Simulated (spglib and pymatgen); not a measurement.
**ErCdNi4 in F-43m**

Space group F-43m (No. 216); a = b = c = 6.9303 Å, α = β = γ = 90.00°

| atom | site | symmetry | x | y | z |
|---|---|---|---|---|---|
| Er | 4d | -43m | 0.7500 | 0.7500 | 0.7500 |
| Cd | 4a | -43m | 0.0000 | 0.0000 | 0.0000 |
| Ni | 16e | .3m | 0.3740 | 0.3740 | 0.3740 |

### Question
How many optical modes are there at Γ, of which symmetry, and which show in IR and Raman spectra?

### Answer
Point group -43m, 6 atoms in the primitive cell, 18 modes. Γ = A1 + E + T1 + 4T2. Acoustic: T2. IR active: 3T2. Raman active: A1 + E + 3T2. Silent: T1. (Labels as in phonopy's character tables, standard setting.)

### Question
State what symmetry allows for the dielectric, piezoelectric and elastic tensors.

### Answer
```
Quantity                                                                                Value
------------------------  -------------------------------------------------------------------
Point group                                                                              -43m
Centre of inversion                                                                        no
Chiral (Sohncke) group                                                                     no
Spontaneous polarisation                                                            forbidden
Dielectric tensor                                       1 independent; non-zero ε11, ε22, ε33
Piezoelectric tensor                                    1 independent; non-zero d14, d25, d36
Elastic tensor            3 independent; non-zero C11, C12, C13, C22, C23, C33, C44, C55, C66
```

(Cartesian frame: a along x, b in the xy plane; Voigt indices.)

The structure is the DFT-relaxed one (GGA, GGA+U or r2SCAN) of Materials Project entry mp-1072598. By spglib and pymatgen, symprec 0.01 Å.
